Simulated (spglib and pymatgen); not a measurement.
# Mn₃H₂Se₃O₁₀: one structure

An unreduced description of a crystal follows.

```cif
data_H4Mn6O20Se6
_chemical_formula_sum 'H4 Mn6 O20 Se6'
_space_group_name_H-M_alt 'P 1'
_space_group_IT_number 1
_cell_length_a 9.12875
_cell_length_b 14.51105
_cell_length_c 8.46263
_cell_angle_alpha 61.457
_cell_angle_beta 65.630
_cell_angle_gamma 32.955
loop_
_space_group_symop_operation_xyz
  'x, y, z'
loop_
_atom_site_label
_atom_site_type_symbol
_atom_site_fract_x
_atom_site_fract_y
_atom_site_fract_z
_atom_site_occupancy
H1 H 0.48018 0.43432 0.38839 1
H2 H 0.51268 0.49822 0.46579 1
H3 H 0.89618 0.81512 0.48159 1
H4 H 0.86368 0.75122 0.40419 1
Mn1 Mn 0.09368 0.79682 0.73799 1
Mn2 Mn 0.68818 0.62472 0.43499 1
Mn3 Mn 0.45138 0.66092 0.09239 1
Mn4 Mn 0.68818 0.12472 0.93499 1
Mn5 Mn 0.28268 0.45262 0.13199 1
Mn6 Mn 0.92498 0.58852 0.77759 1
O1 O 0.97748 0.47832 0.61709 1
O2 O 0.38388 0.87512 0.48149 1
O3 O 0.40848 0.56902 0.99009 1
O4 O 0.96788 0.68042 0.87989 1
O5 O 0.86588 0.68802 0.21219 1
O6 O 0.53348 0.47932 0.35759 1
O7 O 0.88438 0.46832 0.04779 1
O8 O 0.36238 0.26612 0.12919 1
O9 O 0.51048 0.56142 0.65779 1
O10 O 0.97068 0.89102 0.48219 1
O11 O 0.74148 0.94392 0.92889 1
O12 O 0.39888 0.77112 0.25289 1
O13 O 0.01398 0.98332 0.74079 1
O14 O 0.84288 0.77012 0.51239 1
O15 O 0.00588 0.91892 0.13509 1
O16 O 0.40568 0.35842 0.38779 1
O17 O 0.49198 0.78112 0.82219 1
O18 O 0.37048 0.33052 0.73489 1
O19 O 0.99248 0.37432 0.38849 1
O20 O 0.63488 0.30552 0.94109 1
Se1 Se 0.04718 0.95462 0.27229 1
Se2 Se 0.32918 0.29482 0.59769 1
Se3 Se 0.12388 0.28962 0.21639 1
Se4 Se 0.67688 0.41632 0.86009 1
Se5 Se 0.69948 0.83312 0.00989 1
Se6 Se 0.25248 0.95982 0.65359 1
```

Q: What is the symmetry of this crystal? Give space group, standard cell and sites.

A: Triclinic, point group -1, Pearson symbol aP36; the primitive cell holds 36 atoms. Sites, in one of the equivalent choices of origin:

Space group P-1 (No. 2); a = 8.462 Å, b = 8.463 Å, c = 9.129 Å, α = 65.63°, β = 68.89°, γ = 68.02°

```json
[
 {"atom": "Mn", "site": "2i", "symmetry": "1", "x": "0.1721", "y": "0.3030", "z": "0.5776"},
 {"atom": "Mn", "site": "1a", "symmetry": "-1", "x": "0.0000", "y": "0.0000", "z": "0.0000"},
 {"atom": "Mn", "site": "1h", "symmetry": "-1", "x": "0.5000", "y": "0.5000", "z": "0.5000"},
 {"atom": "Mn", "site": "2i", "symmetry": "1", "x": "0.0362", "y": "0.6574", "z": "0.7994"},
 {"atom": "H", "site": "2i", "symmetry": "1", "x": "0.1904", "y": "0.0466", "z": "0.3984"},
 {"atom": "H", "site": "2i", "symmetry": "1", "x": "0.1265", "y": "0.9692", "z": "0.3020"},
 {"atom": "Se", "site": "2i", "symmetry": "1", "x": "0.3351", "y": "0.2186", "z": "0.8994"},
 {"atom": "Se", "site": "2i", "symmetry": "1", "x": "0.6701", "y": "0.1627", "z": "0.3111"},
 {"atom": "Se", "site": "2i", "symmetry": "1", "x": "0.2084", "y": "0.5749", "z": "0.2197"},
 {"atom": "O", "site": "2i", "symmetry": "1", "x": "0.1454", "y": "0.0774", "z": "0.3001"},
 {"atom": "O", "site": "2i", "symmetry": "1", "x": "0.2504", "y": "0.0465", "z": "0.9461"},
 {"atom": "O", "site": "2i", "symmetry": "1", "x": "0.3586", "y": "0.3058", "z": "0.6844"},
 {"atom": "O", "site": "2i", "symmetry": "1", "x": "0.8436", "y": "0.6128", "z": "0.0398"},
 {"atom": "O", "site": "2i", "symmetry": "1", "x": "0.3192", "y": "0.4939", "z": "0.3725"},
 {"atom": "O", "site": "2i", "symmetry": "1", "x": "0.0557", "y": "0.4449", "z": "0.3354"},
 {"atom": "O", "site": "2i", "symmetry": "1", "x": "0.0633", "y": "0.7772", "z": "0.2410"},
 {"atom": "O", "site": "2i", "symmetry": "1", "x": "0.7058", "y": "0.2999", "z": "0.3881"},
 {"atom": "O", "site": "2i", "symmetry": "1", "x": "0.8536", "y": "0.1821", "z": "0.1429"},
 {"atom": "O", "site": "2i", "symmetry": "1", "x": "0.2663", "y": "0.0472", "z": "0.5488"}
]
```

The structure is the DFT-relaxed one (GGA, GGA+U or r2SCAN) of Materials Project entry mp-24178. (spglib and pymatgen; tolerance 0.01 Å.)
